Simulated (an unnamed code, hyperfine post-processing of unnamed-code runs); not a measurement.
**Fermi-contact shifts in CaMnSe2**

Wanted: contact shifts and dipolar anisotropies of 77Se and 43Ca in paramagnetic CaMnSe2 at 320 K.

Method: DFT, PBEsol+U, plane-wave PAW, default files (PAW set soft_2), collinear spin, scalar-relativistic, in the unnamed code.

## 1. The structure

The structure is trigonal, space group R-3m (No. 166). Conventional cell: a = 4.045 Å, b = 4.045 Å, c = 19.585 Å, α = 90.00°, β = 90.00°, γ = 120.00°. Se has 3 Mn at 2.77 Å and 3 Ca at 2.93 Å nearest. Nearest to Mn lie 6 Se at 2.77 Å. Nearest to Ca lie 6 Se at 2.93 Å. Farther neighbours and most contacts between anions are not listed.

The cell is a computed entry of the Materials Project; it need not be the form that is stable at ambient conditions. The run's cell holds 8 atoms, a multiple of the primitive cell, so that one ion can be reversed against another. The atoms were relaxed beforehand at this level of theory at fixed cell, with all moments parallel.

## 2. Saturated spin state

The hyperfine field is read from the state with all Mn moments parallel, which stands for the saturated paramagnet. A Hubbard U holds the open shell closer to the ion than the plain functional does, which changes how much spin reaches the ligands.

Input file input.yaml:

```yaml
crystal:
  lattice:
    - [-4.04453152, 7.00533408, 0.0]
    - [-4.04453152, 0.0, 0.0]
    - [-2.02226576, 1.16755568, 6.52831104]
  atoms:
    - { symbol: Se, position: [0.1215453338, 0.243130623, 0.2706480865] }
    - { symbol: Se, position: [0.6215453338, 0.243130623, 0.2706480865] }
    - { symbol: Se, position: [0.3784546662, 0.756869377, 0.7293519135] }
    - { symbol: Se, position: [0.8784546662, 0.756869377, 0.7293519135] }
    - { symbol: Mn, position: [0.25, 0.5, 0.5], spin: 5.0 }
    - { symbol: Mn, position: [0.75, 0.5, 0.5], spin: 5.0 }
    - { symbol: Ca, position: [0.0, 0.0, 0.0] }
    - { symbol: Ca, position: [0.5, 0.0, 0.0] }
magnetization:
  spin_polarized: true
kpoints:
  mp_grid: { grid: [7, 7, 7] }
scf:
  lower_state_search: "off"
  occupations: { method: fermi_dirac, width: 0.02 }
hamiltonian:
  xc: pbesol
  hubbard: [{ species: Mn, l: d, u_eff: 3.9 }]
output:
  efg:
    contact_densities: true
    quadrupole_moments_barn: { Mn: 0.33, Ca: -0.0408 }
  forces: false
  write_density: true
  write_potential: true
  elf: true
  volumetric_format: npy
```

On the command line:

```console
$ dft run input.yaml --threads 4 --pin off --max-ram 8192MiB --backend cpu --events-out ev --progress --plain --runs-dir out
```

Numbers of over 12 decimals in the logs are rounded to 6 here.

The program printed:

```text
[a pick of lines, long numbers rounded; other set-up, energy and force rows are left out]
Functional definition: PBEsol
Crystal: 8 atoms, lattice volume = 184.969 Å³
Basis set: ecut = 420 eV, 3621 PW (Γ)
Symmetry: 8 space group operations
Magnetic group: BNS 12.58 (UNI 65), of the structure as read, at distance tolerance 5.7e-5 Å
k-points: 100 of 343
Functional: x = pbesol(κ = 0.804, μ = 0.123457), c = pbesol(β = 0.046)
SCF iter   1: F=—  HF=-33035.547631 eV  |F-HF|=—  |Δ(HF+E_count)|=         —  Δρ=4.25e-2 (↑4.25e-2 ↓3.51e-2)  dr2=3.00e1  dr2_m=6.92e-2  M=9.994 μB ∫|m|=9.996 μB  β_m=0.30  ethr=3.10e-3  ⟨swp⟩=9.3  Hψ=68189  notcnv=0  defer=34
preconditioner: auto → Resta (q_TF=auto, 2.517 Å⁻¹)  ε∞=6.5  [insulator: Δε(μ)=0.061 eV  Ē_g=7.552 eV  σ=0.020 eV  W_gap=0.63  n_scr=54 (ndim 8)  ℏωp=17.7 eV  f_vac=0.000  D(μ)=0.24/eV (n_scr^D=0)  ε∞_Penn≈6.5]
SCF iter   2: F=—  HF=-33031.025710 eV  |F-HF|=—  |Δ(HF+E_count)|=    4.52e0  Δρ=2.06e-2 (↑2.06e-2 ↓1.80e-2)  dr2=7.30e0  dr2_m=9.97e-3  M=10.000 μB ∫|m|=10.003 μB  β_m=0.30  ethr=3.10e-3  ⟨swp⟩=3.0  Hψ=26453  notcnv=0  defer=1665
SCF iter   3: F=—  HF=-33029.936925 eV  |F-HF|=—  |Δ(HF+E_count)|=    1.09e0  Δρ=1.23e-2 (↑1.23e-2 ↓1.20e-2)  dr2=2.80e0  dr2_m=1.96e-3  M=10.000 μB ∫|m|=10.004 μB  β_m=0.53  ethr=3.10e-3  ⟨swp⟩=3.4  Hψ=24824  notcnv=0  defer=1623
SCF iter   4: F=—  HF=-33029.252067 eV  |F-HF|=—  |Δ(HF+E_count)|=   6.85e-1  Δρ=3.95e-3 (↑3.51e-3 ↓3.95e-3)  dr2=1.18e-1  dr2_m=3.07e-3  M=10.000 μB ∫|m|=10.007 μB  β_m=0.68  ethr=2.45e-3  ⟨swp⟩=3.7  Hψ=24805  notcnv=0  defer=1675
SCF iter   5: F=—  HF=-33029.239150 eV  |F-HF|=—  |Δ(HF+E_count)|=   1.29e-2  Δρ=1.40e-3 (↑1.40e-3 ↓1.11e-3)  dr2=1.39e-2  dr2_m=3.63e-4  M=10.000 μB ∫|m|=10.008 μB  β_m=0.71  ethr=1.04e-4  ⟨swp⟩=3.6  Hψ=23879  notcnv=0  defer=1707
SCF iter   6: F=—  HF=-33029.237843 eV  |F-HF|=—  |Δ(HF+E_count)|=   1.31e-3  Δρ=3.77e-4 (↑3.77e-4 ↓3.68e-4)  dr2=1.67e-3  dr2_m=2.89e-6  M=10.000 μB ∫|m|=10.008 μB  β_m=0.75  ethr=1.22e-5  ⟨swp⟩=2.2  Hψ=25741  notcnv=0  defer=1706
SCF iter   7: F=—  HF=-33029.237850 eV  |F-HF|=—  |Δ(HF+E_count)|=   6.78e-6  Δρ=1.38e-4 (↑1.38e-4 ↓1.30e-4)  dr2=1.45e-4  dr2_m=2.31e-6  M=10.000 μB ∫|m|=10.008 μB  β_m=0.87  ethr=1.46e-6  ⟨swp⟩=2.1  Hψ=25360  notcnv=0  defer=1706
SCF iter   8: F=—  HF=-33029.237901 eV  |F-HF|=—  |Δ(HF+E_count)|=   5.16e-5  Δρ=2.77e-5 (↑2.77e-5 ↓2.74e-5)  dr2=4.40e-6  dr2_m=3.64e-8  M=10.000 μB ∫|m|=10.008 μB  β_m=0.94  ethr=1.28e-7  ⟨swp⟩=2.0  Hψ=17879  notcnv=0  defer=1706
SCF iter   9: F=—  HF=-33029.238030 eV  |F-HF|=—  |Δ(HF+E_count)|=   1.29e-4  Δρ=2.17e-5 (↑2.17e-5 ↓6.94e-6)  dr2=8.96e-7  dr2_m=1.39e-7  M=10.000 μB ∫|m|=10.008 μB  β_m=0.85  ethr=3.86e-9  ⟨swp⟩=2.0  Hψ=23595  notcnv=0  defer=1706
SCF iter  10: F=—  HF=-33029.238030 eV  |F-HF|=—  |Δ(HF+E_count)|=   1.17e-7  Δρ=6.42e-6 (↑6.42e-6 ↓4.20e-6)  dr2=1.85e-7  dr2_m=3.99e-9  M=10.000 μB ∫|m|=10.008 μB  β_m=0.79  ethr=7.86e-10  ⟨swp⟩=2.0  Hψ=24693  notcnv=0  defer=1706
iter 11 met the thresholds in force, and the SCF goes on: an eigenvalue changes by 0.07 meV, over its tolerance of 0.06 meV (output.eigenvalues, Limitations)
SCF iter  11: F=-33029.238030 eV  HF=-33029.238030 eV  |F-HF|=3.70e-9  |Δ(HF+E_count)|=   1.25e-8  Δρ=1.16e-6 (↑1.16e-6 ↓9.97e-7)  dr2=1.14e-8  dr2_m=7.96e-11  M=10.000 μB ∫|m|=10.008 μB  β_m=0.89  ethr=8.77e-11  ⟨swp⟩=9.9  Hψ=57250  notcnv=0
SCF iter  12: F=-33029.238030 eV  HF=-33029.238030 eV  |F-HF|=1.38e-10  |Δ(HF+E_count)|=   2.20e-9  Δρ=2.16e-7 (↑2.15e-7 ↓2.16e-7)  dr2=4.13e-10  dr2_m=3.33e-12  M=10.000 μB ∫|m|=10.008 μB  ethr=9.98e-12  ⟨swp⟩=1.0  Hψ=34403  notcnv=0
SCF 1 converged in 12 iterations: F = -33029.238030 eV  dr2 = 4.13e-10
SCF converged after 12 iterations
an eigenvalue changed by more than its tolerance at an iteration that met the thresholds in force, so the SCF went on 1 time: the last check found none over its tolerance
Magnetization: 10.0000 μB (62.0000 up, 52.0000 down)
Absolute magnetization: 10.0023 μB (∫|ρ↑−ρ↓|, with the PAW one-centre terms)
Per-site moments (μB) at R_I (Å): [(0.038107, 1.144207), (0.038107, 1.144207), (0.038107, 1.144207), (0.038107, 1.144207), (4.558714388003, 1.144207), (4.558714, 1.144207), (0.024379, 1.207884), (0.024379, 1.207884)]
Free energy (F): -33029.238030 eV
Fermi energy:    9.394456 eV
--- PAW observables at the nuclei: V_zz in 10²¹ V/m², potentials from the cell's mean, atoms counted from 1 ---
  atom   1  Se V_zz =    -2.044791   η = 0.0161   by run symmetry: allowed
            electrostatic potential = -4710.856161 V   contact ρ = 262388.952637 e/Å³   contact ρ_s (e/Å³): all electrons +2.374711, valence +2.288048
  atom   2  Se V_zz =    -2.044791   η = 0.0161   by run symmetry: allowed
            electrostatic potential = -4710.856161 V   contact ρ = 262388.952637 e/Å³   contact ρ_s (e/Å³): all electrons +2.374711, valence +2.288048
  atom   3  Se V_zz =    -2.044791   η = 0.0161   by run symmetry: allowed
            electrostatic potential = -4710.856161 V   contact ρ = 262388.952637 e/Å³   contact ρ_s (e/Å³): all electrons +2.374711, valence +2.288048
  atom   4  Se V_zz =    -2.044791   η = 0.0161   by run symmetry: allowed
            electrostatic potential = -4710.856161 V   contact ρ = 262388.952637 e/Å³   contact ρ_s (e/Å³): all electrons +2.374711, valence +2.288048
  atom   5  Mn V_zz =    +0.516978   η = 0.0030   by run symmetry: allowed   C_q = +4.1252 MHz
            electrostatic potential = -3027.067654 V   contact ρ = 87578.465320 e/Å³   contact ρ_s (e/Å³): all electrons -2.600310, valence +7.097483
  atom   6  Mn V_zz =    +0.516978   η = 0.0030   by run symmetry: allowed   C_q = +4.1252 MHz
            electrostatic potential = -3027.067654 V   contact ρ = 87578.465320 e/Å³   contact ρ_s (e/Å³): all electrons -2.600310, valence +7.097483
  atom   7  Ca V_zz =    -0.112057   η = 0.0349   by run symmetry: allowed   C_q = +0.1105 MHz
            electrostatic potential = -2215.142182 V   contact ρ = 41138.683586 e/Å³   contact ρ_s (e/Å³): all electrons +0.430728, valence +0.448192
  atom   8  Ca V_zz =    -0.112057   η = 0.0349   by run symmetry: allowed   C_q = +0.1105 MHz
            electrostatic potential = -2215.142182 V   contact ρ = 41138.683586 e/Å³   contact ρ_s (e/Å³): all electrons +0.430728, valence +0.448192
--- Band table (eV; the first three rows and the last of 200) ---
  k-point 0 ↑: bands = ["-73.0089", "-73.0089", "-41.8759", "-41.8758", "-41.8660", "-41.8649", "-41.8645", "-41.8645", "-37.9683", "-37.9683", "-37.9683", "-37.9681", "-37.9681", "-37.9681", "-37.9681", "-37.9678", "-37.9608", "-37.9607", "-37.9607", "-37.9605", "-37.9605", "-37.9603", "-37.9603", "-37.9602", "-37.9556", "-37.9554", "-37.9554", "-37.9554", "-31.3957", "-31.3881", "-12.5938", "-12.5557", "-12.5212",  [...]
  k-point 1 ↑: bands = ["-73.0089", "-73.0089", "-41.8759", "-41.8758", "-41.8660", "-41.8649", "-41.8645", "-41.8645", "-37.9683", "-37.9683", "-37.9683", "-37.9681", "-37.9681", "-37.9681", "-37.9681", "-37.9678", "-37.9608", "-37.9607", "-37.9607", "-37.9605", "-37.9605", "-37.9603", "-37.9603", "-37.9602", "-37.9556", "-37.9555", "-37.9554", "-37.9554", "-31.3956", "-31.3881", "-12.5937", "-12.5560", "-12.5211",  [...]
  k-point 2 ↑: bands = ["-73.0089", "-73.0089", "-41.8759", "-41.8758", "-41.8660", "-41.8649", "-41.8645", "-41.8645", "-37.9683", "-37.9683", "-37.9683", "-37.9681", "-37.9681", "-37.9681", "-37.9681", "-37.9679", "-37.9608", "-37.9607", "-37.9607", "-37.9606", "-37.9605", "-37.9603", "-37.9603", "-37.9602", "-37.9556", "-37.9555", "-37.9554", "-37.9554", "-31.3956", "-31.3881", "-12.5935", "-12.5566", "-12.5210",  [...]
  k-point 99 ↓: bands = ["-68.1099", "-68.1099", "-37.9609", "-37.9608", "-37.9606", "-37.9605", "-37.9605", "-37.9604", "-37.9603", "-37.9602", "-37.9528", "-37.9527", "-37.9527", "-37.9527", "-37.9525", "-37.9523", "-37.9523", "-37.9523", "-37.9472", "-37.9472", "-37.9471", "-37.9471", "-37.0521", "-37.0519", "-37.0464", "-37.0463", "-37.0456", "-37.0449", "-31.3722", "-31.3706", "-12.5482", "-12.5433", "-12.5179", [...]
Occupation matrices written to <dir>
```

Wall time 74 s (4 threads of Arm Neoverse V1, shared host); peak memory 2.2 GiB; 4.7 min of CPU time.

The cell holds 10.00 μB on 2 Mn, so S = 2.50. The contact field is B = (2μ₀/3) μB ρ_s, 7.769 T for 1 e/Å³, and A_iso = γB/(2πS) sums over all ions. The valence part leaves out the polarisation of the shells that the files keep in the core (H has none; for Li and Na most or all inner electrons count as valence):

| site | atom | atoms in cell | links to Mn | field (T) | valence part (T) | A_iso (MHz) |
| --- | --- | --- | --- | --- | --- | --- |
| Se | 1 | 4 | bonded to 3 Mn at 2.77 Å | 18.4 | 17.8 | 60.2 |
| Ca | 7 | 2 | 12 Mn through links of 89° (12) and 176° (6) | 3.35 | 3.48 | -3.84 |

Spin density in the ac plane at fractional y = 0.000, with atoms of Ca within 0.2 Å of it.

Values in units of 1e-3 e/Å³, 10 rows by 16 columns, each cell a mean:
```
4.9 3.8 2.5 2.8 2.8 2.7 2.6 4.5 4.9 3.8 2.5 2.8 2.8 2.7 2.6 4.4
1.1 1.5 3.1 4.1 3.9 4.0 4.0 2.7 1.2 1.6 3.1 4.1 3.9 4.0 4.0 2.7
1.0 0.8 1.6 3.0 3.0 2.4 3.4 2.2 1.0 0.8 1.5 3.0 3.0 2.4 3.4 2.2
0.7 1.3 1.0 0.6 0.8 0.8 1.0 0.5 0.6 1.3 1.0 0.6 0.8 0.7 1.0 0.6
1.3 3.2 3.4 1.5 1.2 2.9 3.2 1.4 1.3 3.2 3.4 1.5 1.2 2.9 3.1 1.4
0.7 1.7 2.6 1.5 0.7 2.1 3.1 1.8 0.7 1.8 2.5 1.5 0.7 2.1 3.1 1.8
0.7 1.3 0.9 1.0 1.2 0.8 0.9 0.7 0.7 1.3 0.9 1.0 1.2 0.8 0.9 0.7
1.9 3.6 3.7 3.2 4.0 2.8 1.3 0.9 1.9 3.6 3.7 3.1 4.0 2.8 1.3 0.9
2.3 3.4 3.8 3.6 3.8 3.5 2.5 1.4 2.3 3.4 3.8 3.6 3.8 3.5 2.5 1.4
6.1 3.1 2.2 2.5 2.6 2.3 2.6 5.7 6.2 3.0 2.2 2.5 2.6 2.3 2.7 5.6
```
Columns run along a (8.1 Å), rows up along c (6.9 Å). Atoms in or near the plane, at fractional coordinates: Ca at (0.00, 0.00), Ca at (0.50, 0.00).

## 3. Spin flips

Above the ordering point the moments are not free: their couplings set the Weiss constant, which scales every shift. Reversing one ion measures these couplings, and shows at once how much of each shift that ion sends.

input.yaml, the sections that differ from step 2:

```yaml
crystal:
  lattice:
    - [-4.04453152, 7.00533408, 0.0]
    - [-4.04453152, 0.0, 0.0]
    - [-2.02226576, 1.16755568, 6.52831104]
  atoms:
    - { symbol: Se, position: [0.1215453338, 0.243130623, 0.2706480865] }
    - { symbol: Se, position: [0.6215453338, 0.243130623, 0.2706480865] }
    - { symbol: Se, position: [0.3784546662, 0.756869377, 0.7293519135] }
    - { symbol: Se, position: [0.8784546662, 0.756869377, 0.7293519135] }
    - { symbol: Mn, position: [0.25, 0.5, 0.5], spin: -4.6 }
    - { symbol: Mn, position: [0.75, 0.5, 0.5], spin: 4.6 }
    - { symbol: Ca, position: [0.0, 0.0, 0.0] }
    - { symbol: Ca, position: [0.5, 0.0, 0.0] }
output:
  efg:
    contact_densities: true
    quadrupole_moments_barn: { Mn: 0.33, Ca: -0.0408 }
  forces: false
# magnetization, kpoints, scf, hamiltonian: as in step 2
```

The program printed:

```text
[a pick of lines, long numbers rounded; other set-up, energy and force rows are left out]
[...]
atom   1  Se V_zz =    -2.005012   η = 0.0903   by run symmetry: allowed
[...]
atom   2  Se V_zz =    -2.005012   η = 0.0903   by run symmetry: allowed
[...]
atom   3  Se V_zz =    -2.005012   η = 0.0903   by run symmetry: allowed
[...]
atom   4  Se V_zz =    -2.005012   η = 0.0903   by run symmetry: allowed
[...]
atom   5  Mn V_zz =    +0.516743   η = 0.0143   by run symmetry: allowed   C_q = +4.1233 MHz
[...]
atom   6  Mn V_zz =    +0.516743   η = 0.0143   by run symmetry: allowed   C_q = +4.1233 MHz
[...]
atom   7  Ca V_zz =    -0.111382   η = 0.0146   by run symmetry: allowed   C_q = +0.1099 MHz
[...]
atom   8  Ca V_zz =    -0.111382   η = 0.0146   by run symmetry: allowed   C_q = +0.1099 MHz
[...]
Occupation matrices written to <dir>
```

Run time: 36 s. Hardware: 4 threads; peak memory 2.1 GiB; 2.3 min of CPU time.

The parallel state has -33029.2380 eV at zero smearing. Each flip reverses one ion with all its periodic images. It gives an energy and, by half the change of the contact field, the share of that set of ions in each shift at 320 K (ppm; atoms of one site can get unlike shares):

| atom reversed | energy (eV) | change (meV) | Se | Ca |
| --- | --- | --- | --- | --- |
| Mn5 | -33029.2357 | 2.4 | 32200 / 58200 | 8200 |

In mean-field theory Θ = ΔE (S + 1) / (6 S k_B): Θ = 6 K. Couplings between an ion and its own images are missing, and in this cell images lie no farther than 1.2 times the shortest distance between magnetic ions, so couplings that may matter are lost and this Θ is not relied on. Θ = 0 is used for the shifts.

## 4. The ladder of functionals

Spin transfer to the ligands hangs on how far the functional delocalises the open shell, so other levels show how much the fields depend on it.

Contact fields (T) with all moments parallel; times on 4 threads of Arm Neoverse V1, shared host. Each level takes the cutoff that its files ask for.

| level | moment (μB) | time | Se | Ca |
| --- | --- | --- | --- | --- |
| PBEsol +U Mn 3.9 eV | 10.00 | 74 s | 18.4 | 3.35 |
| r2SCAN | 10.00 | 2.1 min | 25.4 | 4.22 |
| PBEsol +U Mn 5 eV | 10.00 | 55 s | 17.1 | 2.97 |

## 5. Scaling to the paramagnet

The shift is δ = B · g μB (S + 1) / (3 k_B (T − Θ)) with g = 2; at 320 K and Θ = 0 K one tesla gives 4898 ppm. The anisotropy is a sum over point dipoles on the Mn ions, scaled alike; on atoms bound to Mn, spin in their own p shell adds an anisotropy that this leaves out.

| site | nucleus | δ_iso (ppm) | reduced anisotropy (ppm) | asymmetry |
| --- | --- | --- | --- | --- |
| Se | 77Se | 90400 | -463 | 0.00 |
| Ca | 43Ca | 16400 | 1760 | 0.00 |

The reduced anisotropy is δ_zz − δ_iso, with zz the principal value farthest from δ_iso. The Weiss constant adds its own doubt: exchange couplings from semilocal functionals with a U can miss even their sign, and a Θ lower by 100 K would lower every shift by 24 %.

43Ca MAS at 7.05 T (20.2 MHz), 20 kHz, 320 K; contact and dipolar shift alone, no orbital or quadrupolar part; lines under 1.5 % of the strongest are left out. NMR lines, with heights relative to the strongest:

| position (ppm) | label | intensity |
| --- | --- | --- |
| 14413.1 | Ca -2 | 2.3 |
| 15402.0 | Ca -1 | 31 |
| 16390.8 | Ca centre | 100 |
| 17379.6 | Ca +1 | 18 |
| 18368.5 | Ca +2 | 7.8 |

## 6. Results

```
spin of Mn                                   : 2.50
Weiss constant, mean field (rough, not used) : 6 K
77Se contact shift at 320 K, Θ = 0 K         : 90400 ppm
43Ca contact shift at 320 K, Θ = 0 K         : 16400 ppm
```

In words: At 320 K the Mn moments shift 77Se on Se by 90400 ppm and 43Ca on Ca by 16400 ppm, scaled with a pure Curie law. No measured Weiss constant is at hand, and the one from single flips is too rough to scale with, so the shifts are given for a pure Curie law; each 30 K of Θ would move them by about 9 %. Over the levels shown that keep the moment, the field at Se runs from 17.1 T (PBEsol +U Mn 5 eV) to 25.4 T (r2SCAN). 2 further runs of this session (trial settings, or flips that did not finish) are not shown. All this holds only well above the ordering temperature and the strongest exchange, neither of which is computed. The orbital (chemical) shift and the pseudocontact shift from g anisotropy are not included. For anions bound to the magnetic ion the point-dipole anisotropy lacks the spin in their own p orbitals, and their lines are broad and relax fast. The dipole sum is for a spherical crystallite; bulk susceptibility, which broadens real lines, and quadrupolar couplings are left out.

[Logs are printed without paths, hosts, clocks, repeated set-up lines and the standing remarks that a program may print on its own settings, such as how far it seeks lower states.]

[Hosts, paths, dates, database ids (printed as entryN), source tags and the programs' standing remarks are cut or masked in the printed files.]
